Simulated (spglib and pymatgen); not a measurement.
This cell was written in a non-standard basis with a shifted origin.

```
CELL_PARAMETERS angstrom
      6.97933    -3.30351     0.28675
     -3.63787     9.20868     6.44760
     -3.44169     1.48337     6.76567
ATOMIC_POSITIONS crystal
  F  0.58187 0.16873 0.90208
  F  0.50727 0.70883 0.79448
  F  0.04997 0.24323 0.54648
  F  0.11217 0.15623 0.37948
  F  0.44047 0.72493 0.24608
  F  0.20177 0.81463 0.59508
  F  0.70177 0.92243 0.37948
  F  0.37347 0.48713 0.24608
  F  0.23207 0.38733 0.90208
  F  0.80667 0.26203 0.18008
  F  0.30667 0.95483 0.79448
  F  0.54997 0.30243 0.42808
  F  0.65697 0.48543 0.98728
  F  0.73207 0.80213 0.07248
  F  0.94047 0.48373 0.72848
  F  0.00727 0.01603 0.18008
  F  0.90697 0.59193 0.27428
  F  0.26397 0.72763 0.42808
  F  0.08187 0.58353 0.07248
  F  0.61217 0.04843 0.59508
  F  0.15697 0.98543 0.98728
  F  0.87347 0.24593 0.72848
  F  0.76397 0.66843 0.54648
  F  0.40697 0.37893 0.70028
  Zr 0.32337 0.20833 0.63008
  Zr 0.82337 0.35113 0.34448
  Zr 0.90697 0.19983 0.05848
  Zr 0.99057 0.76253 0.34448
  Zr 0.40697 0.77103 0.91608
  Zr 0.49057 0.61973 0.63008
```

Find the space group, the conventional cell and the occupied Wyckoff positions.

Monoclinic, point group 2/m, Pearson symbol mS60; the primitive cell holds 30 atoms. Sites, in one of the equivalent choices of origin:

Space group C2/c (No. 15); a = 11.8155 Å, b = 9.9837 Å, c = 7.7270 Å, α = γ = 90.00°, β = 126.23°

```
atom  site  symmetry       x       y       z
----  ----  --------  ------  ------  ------
Zr      4e         2  0.0000  0.2144  0.7500
Zr      8f         1  0.2057  0.4286  0.3336
F       4d        -1  0.2500  0.2500  0.5000
F       4e         2  0.0000  0.3935  0.2500
F       8f         1  0.1093  0.2926  0.0751
F       8f         1  0.3831  0.4461  0.0448
F       8f         1  0.2874  0.0296  0.3930
F       8f         1  0.3811  0.1206  0.2165
F       8f         1  0.1230  0.1536  0.6497
```

Coordinates from mp-1194272 of the Materials Project (computed, not measured). Worked out with spglib and pymatgen to 0.01 Å.
